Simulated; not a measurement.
# Fermi-contact shifts in Li3CrSiBO7

Aim: the shifts that the unpaired electrons of Cr give to the NMR lines of 7Li, 29Si and 11B in Li3CrSiBO7 at 320 K.

Program: an electronic-structure code. Level of theory: DFT, r2SCAN, plane-wave PAW, default files (PAW set soft_2), collinear spin, scalar-relativistic. Results are calculated unless marked as measured.

## 1. Starting point

Symmetry: P2_1/m, No. 11, monoclinic system. Conventional cell: a = 5.098 Å, b = 6.285 Å, c = 8.356 Å, α = 90.00°, β = 95.28°, γ = 90.00°. Cr has 6 O at 1.88 to 2.03 Å nearest. Si has 4 O at 1.62 to 1.65 Å nearest. Nearest to O lie 1 B at 1.34 Å and 3 Li at 2.00 to 2.04 Å. Nearest to O lie 1 B at 1.39 Å and 1 Li at 1.99 Å and 1 Cr at 2.03 Å. Nearest to O lie 1 B at 1.42 Å and 1 Cr at 1.88 Å and 2 Li at 2.12 Å. O has 1 Si at 1.65 Å and 1 Cr at 1.89 Å and 2 Li at 2.16 to 2.30 Å nearest. Farther neighbours and most contacts between anions are not listed.

The cell is a computed entry of the Materials Project; it need not be the form that is stable at ambient conditions. The atoms were relaxed beforehand at this level of theory at fixed cell, with all moments parallel.

## 2. Saturated spin state

With all Cr moments parallel, the spin density at each nucleus is that of the fully magnetised paramagnet.

Input file input.yaml:

```yaml
crystal:
  lattice:
    - [5.097871637, 0.0, 0.0]
    - [0.0, 6.2852600006, 0.0]
    - [-0.7687987258, 0.0, 8.3201989293]
  atoms:
    - { symbol: Cr, position: [0.2026834657, 0.25, 0.8176148846], spin: 2.0 }
    - { symbol: Cr, position: [0.7973165343, 0.75, 0.1823851154], spin: 2.0 }
    - { symbol: Si, position: [0.2747120481, 0.75, 0.9285064068] }
    - { symbol: Si, position: [0.7252879519, 0.25, 0.0714935932] }
    - { symbol: O, position: [0.6307830423, 0.75, 0.6083788467] }
    - { symbol: O, position: [0.0379583554, 0.25, 0.5870478595] }
    - { symbol: O, position: [0.4751385703, 0.25, 0.6797389474] }
    - { symbol: O, position: [0.1841768637, 0.9490953015, 0.8080735583] }
    - { symbol: O, position: [0.1841768637, 0.5509046985, 0.8080735583] }
    - { symbol: O, position: [0.5914404315, 0.75, 0.9749338923] }
    - { symbol: O, position: [0.8737220093, 0.25, 0.907883713] }
    - { symbol: O, position: [0.1262779907, 0.75, 0.092116287] }
    - { symbol: O, position: [0.4085595685, 0.25, 0.0250661077] }
    - { symbol: O, position: [0.8158231363, 0.4490953015, 0.1919264417] }
    - { symbol: O, position: [0.8158231363, 0.0509046985, 0.1919264417] }
    - { symbol: O, position: [0.5248614297, 0.75, 0.3202610526] }
    - { symbol: O, position: [0.9620416446, 0.75, 0.4129521405] }
    - { symbol: O, position: [0.3692169577, 0.25, 0.3916211533] }
    - { symbol: B, position: [0.2922064335, 0.25, 0.5408717652] }
    - { symbol: B, position: [0.7077935665, 0.75, 0.4591282348] }
    - { symbol: Li, position: [0.230555019, 0.75, 0.6018571963] }
    - { symbol: Li, position: [0.7385646997, 0.9981153042, 0.7487935] }
    - { symbol: Li, position: [0.7385646997, 0.5018846958, 0.7487935] }
    - { symbol: Li, position: [0.2614353003, 0.4981153042, 0.2512065] }
    - { symbol: Li, position: [0.2614353003, 0.0018846958, 0.2512065] }
    - { symbol: Li, position: [0.769444981, 0.25, 0.3981428037] }
magnetization:
  spin_polarized: true
kpoints:
  mp_grid: { grid: [5, 4, 3] }
scf:
  lower_state_search: "off"
  occupations: { method: fermi_dirac, width: 0.02 }
hamiltonian:
  xc: r2scan
output:
  efg:
    contact_densities: true
    quadrupole_moments_barn: { Cr: -0.15, O: -0.02558, B: 0.04059, Li: -0.0401 }
  forces: false
  write_density: true
  write_potential: true
  elf: true
  volumetric_format: npy
```

Started as:

```sh
> dft run input.yaml --threads 4 --pin off --max-ram 16384MiB --backend cpu --events-out ev --progress --plain --runs-dir out
```

Numbers of over 12 decimals in the logs are rounded to 6 here.

Output:

```text
[a pick of lines, long numbers rounded; other set-up, energy and force rows are left out]
Functional definition: r2SCAN
Crystal: 26 atoms, lattice volume = 266.591 Å³
Basis set: ecut = 500 eV, 6781 PW (Γ), exchange–correlation on 160×192×256 points (64 copies of the dense FFT grid, shifted against one another)
Symmetry: 4 space group operations
Magnetic group: BNS 11.50 (UNI 57), of the structure as read, at distance tolerance 6.4e-5 Å
k-points: 24 of 60
Functional: x = r2scan, c = r2scan; τ floored in thin density (d = 2e-4 eV/Å³)
SCF iter   1: F=-17567.206145 eV  HF=-17574.994443 eV  |F-HF|=7.79e0  |Δ(HF+E_count)|=         —  Δρ=4.38e-2 (↑4.36e-2 ↓4.38e-2)  dr2=1.92e1  dr2_τ=7.79e-1  dr2_m=3.70e-1  M=4.000 μB ∫|m|=4.788 μB  β_m=1.00  ethr=3.10e-3  ⟨swp⟩=6.1  Hψ=19314  notcnv=0  defer=178
preconditioner: auto → Kerker (q_TF=auto, 2.462 Å⁻¹)  [metal: Δε(μ)=0.006 eV  Ē_g=15.488 eV  σ=0.020 eV  W_gap=0.07  n_scr=60 (ndim 8)  ℏωp=24.5 eV  f_vac=0.000  D(μ)=11.15/eV (n_scr^D=98)]
SCF iter   2: F=-17571.970894 eV  HF=-17574.293337 eV  |F-HF|=2.32e0  |Δ(HF+E_count)|=   7.01e-1  Δρ=2.80e-2 (↑2.80e-2 ↓2.74e-2)  dr2=8.76e0  dr2_τ=7.56e-2  dr2_m=2.61e-2  M=4.000 μB ∫|m|=5.008 μB  β_m=1.00  ethr=3.10e-3  ⟨swp⟩=2.0  Hψ=9052  notcnv=0  defer=979  κ⁻¹=1.0e0(r=1)
SCF iter   3: F=-17574.693395 eV  HF=-17574.224384 eV  |F-HF|=4.69e-1  |Δ(HF+E_count)|=   6.90e-2  Δρ=1.53e-2 (↑1.53e-2 ↓1.36e-2)  dr2=1.63e0  dr2_τ=4.67e-2  dr2_m=2.57e-2  M=4.000 μB ∫|m|=4.986 μB  β_m=0.30  ethr=3.10e-3  ⟨swp⟩=2.0  Hψ=7164  notcnv=0  defer=979  κ⁻¹=2.6e-2(r=2)
SCF iter   4: F=-17574.922619 eV  HF=-17574.701088 eV  |F-HF|=2.22e-1  |Δ(HF+E_count)|=   4.77e-1  Δρ=9.82e-3 (↑9.82e-3 ↓7.41e-3)  dr2=5.87e-1  dr2_τ=7.78e-3  dr2_m=3.19e-2  M=4.000 μB ∫|m|=4.958 μB  β_m=0.30  ethr=1.13e-3  ⟨swp⟩=2.0  Hψ=5244  notcnv=0  defer=1024  κ⁻¹=1.2e-2(r=3)
SCF iter   5: F=-17575.043069 eV  HF=-17574.880962 eV  |F-HF|=1.62e-1  |Δ(HF+E_count)|=   1.80e-1  Δρ=4.75e-3 (↑4.75e-3 ↓4.29e-3)  dr2=1.01e-1  dr2_τ=2.85e-3  dr2_m=2.56e-2  M=4.000 μB ∫|m|=4.946 μB  β_m=0.30  ethr=4.07e-4  ⟨swp⟩=2.6  Hψ=7666  notcnv=0  defer=1056  κ⁻¹=7.2e-4(r=4)
SCF iter   6: F=-17575.100125 eV  HF=-17574.994655 eV  |F-HF|=1.05e-1  |Δ(HF+E_count)|=   1.14e-1  Δρ=4.72e-3 (↑4.72e-3 ↓2.88e-3)  dr2=3.91e-2  dr2_τ=1.47e-3  dr2_m=2.76e-2  M=4.000 μB ∫|m|=4.923 μB  β_m=0.30  ethr=6.99e-5  ⟨swp⟩=2.3  Hψ=7072  notcnv=0  defer=1056  κ⁻¹=3.0e-4(r=5)
SCF iter   7: F=-17575.121519 eV  HF=-17575.056989 eV  |F-HF|=6.45e-2  |Δ(HF+E_count)|=   6.23e-2  Δρ=3.54e-3 (↑3.54e-3 ↓2.57e-3)  dr2=1.65e-2  dr2_τ=8.27e-4  dr2_m=1.89e-2  M=4.000 μB ∫|m|=4.906 μB  β_m=0.30  ethr=2.72e-5  ⟨swp⟩=2.1  Hψ=6628  notcnv=0  defer=1056  κ⁻¹=2.2e-4(r=6)
SCF iter   8: F=-17575.130446 eV  HF=-17575.093802 eV  |F-HF|=3.66e-2  |Δ(HF+E_count)|=   3.68e-2  Δρ=2.51e-3 (↑2.09e-3 ↓2.51e-3)  dr2=4.26e-3  dr2_τ=5.49e-4  dr2_m=1.21e-2  M=4.000 μB ∫|m|=4.885 μB  β_m=0.30  ethr=1.14e-5  ⟨swp⟩=2.0  Hψ=7820  notcnv=0  defer=1056  κ⁻¹=2.1e-5(r=7)
SCF iter   9: F=-17575.137176 eV  HF=-17575.114206 eV  |F-HF|=2.30e-2  |Δ(HF+E_count)|=   2.04e-2  Δρ=2.05e-3 (↑2.05e-3 ↓1.84e-3)  dr2=2.53e-3  dr2_τ=3.29e-4  dr2_m=8.83e-3  M=4.000 μB ∫|m|=4.860 μB  β_m=0.30  ethr=2.96e-6  ⟨swp⟩=2.0  Hψ=7949  notcnv=0  defer=1056  κ⁻¹=6.7e-6(r=8)
SCF iter  10: F=-17575.140452 eV  HF=-17575.127211 eV  |F-HF|=1.32e-2  |Δ(HF+E_count)|=   1.30e-2  Δρ=1.58e-3 (↑1.48e-3 ↓1.58e-3)  dr2=1.09e-3  dr2_τ=2.06e-4  dr2_m=5.55e-3  M=4.000 μB ∫|m|=4.847 μB  β_m=0.30  ethr=1.76e-6  ⟨swp⟩=2.0  Hψ=7820  notcnv=0  defer=1056  κ⁻¹=5.3e-6(r=8)
[...]
SCF iter  16: F=-17575.146447 eV  HF=-17575.145591 eV  |F-HF|=8.56e-4  |Δ(HF+E_count)|=   8.67e-4  Δρ=1.96e-4 (↑1.96e-4 ↓7.62e-5)  dr2=5.93e-5  dr2_τ=5.54e-6  dr2_m=3.63e-5  M=4.000 μB ∫|m|=4.766 μB  β_m=1.20  ethr=1.12e-8  ⟨swp⟩=3.0  Hψ=9975  notcnv=0  defer=1056  κ⁻¹=1.0e0(r=1)
preconditioner: auto → Resta (q_TF=auto, 2.462 Å⁻¹)  ε∞=3.6  [insulator: Δε(μ)=0.510 eV  Ē_g=15.115 eV  σ=0.020 eV  W_gap=1.00  n_scr=60 (ndim 8)  ℏωp=24.5 eV  f_vac=0.056  D(μ)=0.00/eV (n_scr^D=0)  ε∞_Penn≈3.6]
SCF iter  17: F=-17575.146600 eV  HF=-17575.146043 eV  |F-HF|=5.56e-4  |Δ(HF+E_count)|=   4.53e-4  Δρ=9.80e-5 (↑9.80e-5 ↓6.30e-5)  dr2=1.71e-5  dr2_τ=9.16e-7  dr2_m=5.39e-6  M=4.000 μB ∫|m|=4.758 μB  β_m=1.20  ethr=1.12e-8  ⟨swp⟩=2.4  Hψ=7328  notcnv=0  defer=1056  κ⁻¹=7.1e-2(r=2)
SCF iter  18: F=-17575.146673 eV  HF=-17575.146383 eV  |F-HF|=2.90e-4  |Δ(HF+E_count)|=   3.39e-4  Δρ=8.77e-5 (↑8.77e-5 ↓5.32e-5)  dr2=1.55e-5  dr2_τ=4.93e-7  dr2_m=2.93e-6  M=4.000 μB ∫|m|=4.752 μB  β_m=1.20  ethr=1.12e-8  ⟨swp⟩=2.0  Hψ=7200  notcnv=0  defer=1056  κ⁻¹=3.2e-3(r=3)
SCF iter  19: F=-17575.146738 eV  HF=-17575.146663 eV  |F-HF|=7.45e-5  |Δ(HF+E_count)|=   2.81e-4  Δρ=6.39e-5 (↑6.39e-5 ↓4.53e-5)  dr2=9.04e-6  dr2_τ=2.94e-7  dr2_m=5.77e-7  M=4.000 μB ∫|m|=4.745 μB  β_m=1.20  ethr=1.07e-8  ⟨swp⟩=2.0  Hψ=7200  notcnv=0  defer=1056  κ⁻¹=9.3e-4(r=4)
SCF iter  20: F=-17575.146765 eV  HF=-17575.146745 eV  |F-HF|=2.06e-5  |Δ(HF+E_count)|=   8.16e-5  Δρ=3.70e-5 (↑3.70e-5 ↓2.76e-5)  dr2=2.69e-6  dr2_τ=1.05e-7  dr2_m=8.18e-8  M=4.000 μB ∫|m|=4.735 μB  β_m=1.20  ethr=6.28e-9  ⟨swp⟩=2.5  Hψ=7511  notcnv=0  defer=1056  κ⁻¹=1.5e-4(r=5)
[...]
atom   8  O  V_zz =    +5.768878   η = 0.1862   by run symmetry: allowed   C_q = -3.5682 MHz
            electrostatic potential = -620.004439 V   contact ρ = 2150.756181 e/Å³   contact ρ_s (e/Å³): all electrons -0.032118, valence -0.087376
  atom   9  O  V_zz =    +5.768878   η = 0.1862   by run symmetry: allowed   C_q = -3.5682 MHz
            electrostatic potential = -620.004439 V   contact ρ = 2150.756181 e/Å³   contact ρ_s (e/Å³): all electrons -0.032118, valence -0.087376
  atom  10  O  V_zz =    +6.249950   η = 0.4536   by run symmetry: allowed   C_q = -3.8657 MHz
            electrostatic potential = -620.273079 V   contact ρ = 2150.875006 e/Å³   contact ρ_s (e/Å³): all electrons +0.042284, valence +0.103143
  atom  11  O  V_zz =    +6.617677   η = 0.2508   by run symmetry: allowed   C_q = -4.0932 MHz
            electrostatic potential = -620.089867 V   contact ρ = 2150.297602 e/Å³   contact ρ_s (e/Å³): all electrons +0.183966, valence +0.167062
  atom  12  O  V_zz =    +6.617677   η = 0.2508   by run symmetry: allowed   C_q = -4.0932 MHz
            electrostatic potential = -620.089867 V   contact ρ = 2150.297602 e/Å³   contact ρ_s (e/Å³): all electrons +0.183966, valence +0.167062
  atom  13  O  V_zz =    +6.249950   η = 0.4536   by run symmetry: allowed   C_q = -3.8657 MHz
            electrostatic potential = -620.273079 V   contact ρ = 2150.875006 e/Å³   contact ρ_s (e/Å³): all electrons +0.042284, valence +0.103143
  atom  14  O  V_zz =    +5.768878   η = 0.1862   by run symmetry: allowed   C_q = -3.5682 MHz
            electrostatic potential = -620.004439 V   contact ρ = 2150.756181 e/Å³   contact ρ_s (e/Å³): all electrons -0.032118, valence -0.087376
  atom  15  O  V_zz =    +5.768878   η = 0.1862   by run symmetry: allowed   C_q = -3.5682 MHz
            electrostatic potential = -620.004439 V   contact ρ = 2150.756181 e/Å³   contact ρ_s (e/Å³): all electrons -0.032118, valence -0.087376
  atom  16  O  V_zz =    +3.038518   η = 0.2895   by run symmetry: allowed   C_q = -1.8794 MHz
            electrostatic potential = -619.934872 V   contact ρ = 2151.580739 e/Å³   contact ρ_s (e/Å³): all electrons +0.003773, valence -0.072941
  atom  17  O  V_zz =    -3.683211   η = 0.8776   by run symmetry: allowed   C_q = +2.2781 MHz
            electrostatic potential = -620.299293 V   contact ρ = 2151.028178 e/Å³   contact ρ_s (e/Å³): all electrons +0.011534, valence +0.004383
  atom  18  O  V_zz =    -5.320730   η = 0.5552   by run symmetry: allowed   C_q = +3.2910 MHz
            electrostatic potential = -620.698004 V   contact ρ = 2150.075690 e/Å³   contact ρ_s (e/Å³): all electrons -0.001065, valence -0.013959
  atom  19  B  V_zz =    +2.607264   η = 0.4050   by run symmetry: allowed   C_q = +2.5589 MHz
            electrostatic potential = -321.195339 V   contact ρ = 485.125139 e/Å³   contact ρ_s (e/Å³): all electrons +0.115371, valence +0.113746
  atom  20  B  V_zz =    +2.607264   η = 0.4050   by run symmetry: allowed   C_q = +2.5589 MHz
            electrostatic potential = -321.195339 V   contact ρ = 485.125139 e/Å³   contact ρ_s (e/Å³): all electrons +0.115371, valence +0.113746
  atom  21  Li V_zz =    -0.191444   η = 0.8069   by run symmetry: allowed   C_q = +0.1856 MHz
            electrostatic potential = -168.562372 V   contact ρ = 94.010889 e/Å³   contact ρ_s (e/Å³): all electrons +0.005281, valence +0.004900
  atom  22  Li V_zz =    -0.218631   η = 0.9565   by run symmetry: allowed   C_q = +0.2120 MHz
            electrostatic potential = -168.325661 V   contact ρ = 93.931568 e/Å³   contact ρ_s (e/Å³): all electrons -0.002409, valence -0.002247
  atom  23  Li V_zz =    -0.218631   η = 0.9565   by run symmetry: allowed   C_q = +0.2120 MHz
            electrostatic potential = -168.325661 V   contact ρ = 93.931568 e/Å³   contact ρ_s (e/Å³): all electrons -0.002409, valence -0.002247
  atom  24  Li V_zz =    -0.218631   η = 0.9565   by run symmetry: allowed   C_q = +0.2120 MHz
            electrostatic potential = -168.325661 V   contact ρ = 93.931568 e/Å³   contact ρ_s (e/Å³): all electrons -0.002409, valence -0.002247
  atom  25  Li V_zz =    -0.218631   η = 0.9565   by run symmetry: allowed   C_q = +0.2120 MHz
            electrostatic potential = -168.325661 V   contact ρ = 93.931568 e/Å³   contact ρ_s (e/Å³): all electrons -0.002409, valence -0.002247
  atom  26  Li V_zz =    -0.191444   η = 0.8069   by run symmetry: allowed   C_q = +0.1856 MHz
            electrostatic potential = -168.562372 V   contact ρ = 94.010889 e/Å³   contact ρ_s (e/Å³): all electrons +0.005281, valence +0.004900
--- Band table (eV; the first three rows and the last of 48) ---
  k-point 0 ↑: bands = ["-71.5935", "-71.5935", "-41.7956", "-41.7956", "-41.7749", "-41.7748", "-41.5936", "-41.5935", "-40.6337", "-40.6336", "-40.6277", "-40.6277", "-40.4594", "-40.4593", "-16.1243", "-15.8150", "-15.6017", "-15.4919", "-14.6921", "-14.4548", "-14.1704", "-14.1569", "-14.1518", "-14.1359", "-14.0972", "-14.0822", "-14.0264", "-13.9603", "-3.2249", "-2.9767", "-2.1647", "-2.1016", "-1.7463", "-1.5 [...]
  k-point 1 ↑: bands = ["-71.5935", "-71.5935", "-41.7956", "-41.7956", "-41.7749", "-41.7748", "-41.5936", "-41.5935", "-40.6337", "-40.6336", "-40.6277", "-40.6277", "-40.4594", "-40.4593", "-16.0879", "-15.8784", "-15.5917", "-15.4832", "-14.6853", "-14.4358", "-14.1735", "-14.1700", "-14.1423", "-14.1363", "-14.1191", "-14.0868", "-14.0015", "-13.9682", "-3.2478", "-2.9773", "-2.1436", "-2.0900", "-1.7233", "-1.5 [...]
  k-point 2 ↑: bands = ["-71.5935", "-71.5935", "-41.7956", "-41.7956", "-41.7749", "-41.7748", "-41.5936", "-41.5935", "-40.6328", "-40.6327", "-40.6286", "-40.6285", "-40.4594", "-40.4593", "-16.0568", "-15.8305", "-15.5798", "-15.4925", "-14.6887", "-14.4653", "-14.2543", "-14.2401", "-14.1404", "-14.1322", "-14.0805", "-14.0596", "-14.0197", "-13.9711", "-3.0123", "-2.8404", "-2.1375", "-2.1005", "-1.6692", "-1.4 [...]
  k-point 23 ↓: bands = ["-68.9418", "-68.9418", "-40.6311", "-40.6311", "-40.6308", "-40.6308", "-40.4581", "-40.4581", "-39.4459", "-39.4459", "-39.4174", "-39.4174", "-38.2432", "-38.2432", "-15.8155", "-15.8155", "-15.5454", "-15.5454", "-14.6097", "-14.6097", "-14.3761", "-14.3761", "-14.1980", "-14.1980", "-14.1141", "-14.1141", "-14.0081", "-14.0081", "-2.6671", "-2.6671", "-1.8052", "-1.8052", "-1.2229", "-1. [...]
[key lines of the parts left out:]
SCF converged after 25 iterations
Magnetization: 4.0000 μB (74.0000 up, 70.0000 down)
Free energy (F): -17575.146776 eV
Fermi energy:    4.664457 eV
```

Elapsed: 1.9 min, on 4 threads of Arm Neoverse V2, shared host; peak memory 2.3 GiB; 7.5 min of CPU time.

The cell holds 4.00 μB on 2 Cr, so S = 1.00. The contact field is B = (2μ₀/3) μB ρ_s, 7.769 T for 1 e/Å³, and A_iso = γB/(2πS) sums over all ions. The valence part leaves out the polarisation of the shells that the files keep in the core (H has none; for Li and Na most or all inner electrons count as valence):

```
 site  atom  atoms in cell                                         links to Cr  field (T)  valence part (T)  A_iso (MHz)
Li(1)    21              2         3 Cr through links of 127° (2) and 161° (1)     0.0410            0.0381        0.679
Li(2)    22              4    2 Cr through links of 85 to 90° (2) and 109° (1)    -0.0187           -0.0175       -0.310
   Si     3              2  4 Cr through links of 131 to 136° (3) and 146° (1)       2.93              2.85        -24.8
    B    19              2                 1 Cr through links of 87 to 92° (2)      0.896             0.884         12.2
 O(1)     5              2                                  no Cr within 3.2 Å   -0.00827            -0.108       0.0478
 O(2)     6              2                            bonded to 1 Cr at 2.03 Å     0.0896            0.0341       -0.517
 O(3)     7              2                            bonded to 1 Cr at 1.88 Å     0.0293            -0.567       -0.169
 O(4)     8              4                            bonded to 1 Cr at 1.89 Å     -0.250            -0.679         1.44
 O(5)    10              2                            bonded to 1 Cr at 1.94 Å      0.329             0.801        -1.90
 O(6)    11              2                            bonded to 1 Cr at 1.90 Å       1.43              1.30        -8.25
```

Spin density in the ac plane at fractional y = 0.250, with atoms of Cr and Si and O and B and Li within 0.2 Å of it.

Ten even steps from '0' (-0.1 e/Å³) to '9' (2.6 e/Å³), each cell a mean:
```
00000000000000
00100000000000
00341000000000
02894100000000
03671000000000
00120000000000
00000000000000
00000000000000
00000000000000
00000000000000
00000000000000
00000000000000
00000000000000
00000000000000
00000000000000
00000000000000
00000000000000
00000000000000
00000000000000
00000000000000
00000000000000
00000000000000
```
Columns run along a (5.1 Å), rows up along c (8.4 Å). Atoms in or near the plane, at fractional coordinates: Cr at (0.20, 0.82), Si at (0.73, 0.07), O at (0.04, 0.59), O at (0.48, 0.68), O at (0.87, 0.91), O at (0.41, 0.03), O at (0.37, 0.39), B at (0.29, 0.54), Li at (0.77, 0.40).

(Part 1 of 2 ends here.)

[Logs are printed without paths, hosts, clocks, repeated set-up lines and the standing remarks that a program may print on its own settings, such as how far it seeks lower states.]

[Hosts, paths, dates, database ids (printed as entryN), source tags and the programs' standing remarks are cut or masked in the printed files.]
